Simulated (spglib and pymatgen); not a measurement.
Space group R3c, hexagonal axes (No. 161); a = b = 12.071 Å, c = 30.972 Å, α = β = 90.00°, γ = 120.00°

```json
[
 {"atom": "Ga", "site": "18b", "symmetry": "1", "x": "0.1895", "y": "0.3355", "z": "0.0836"},
 {"atom": "Bi", "site": "18b", "symmetry": "1", "x": "0.1560", "y": "0.1589", "z": "0.2496"},
 {"atom": "Bi", "site": "6a", "symmetry": "3.", "x": "0.0000", "y": "0.0000", "z": "0.1719"},
 {"atom": "Bi", "site": "6a", "symmetry": "3.", "x": "0.0000", "y": "0.0000", "z": "0.3272"},
 {"atom": "Cl", "site": "18b", "symmetry": "1", "x": "0.1629", "y": "0.2126", "z": "0.4090"},
 {"atom": "Cl", "site": "18b", "symmetry": "1", "x": "0.0851", "y": "0.3419", "z": "0.1409"},
 {"atom": "Cl", "site": "18b", "symmetry": "1", "x": "0.0824", "y": "0.3282", "z": "0.0254"},
 {"atom": "Cl", "site": "18b", "symmetry": "1", "x": "0.2155", "y": "0.1677", "z": "0.0934"}
]
```

Problem. Do the factor-group analysis of the Γ-point phonons.

Solution. Point group 3m, 40 atoms in the primitive cell, 120 modes. Γ = 20A1 + 20A2 + 40E. Acoustic: A1 + E. IR active: 19A1 + 39E. Raman active: 19A1 + 39E. Silent: 20A2. (Labels as in phonopy's character tables, standard setting.)

The structure is the DFT-relaxed one (GGA, GGA+U or r2SCAN) of Materials Project entry mp-569854. Analysis: spglib and pymatgen, 0.01 Å.
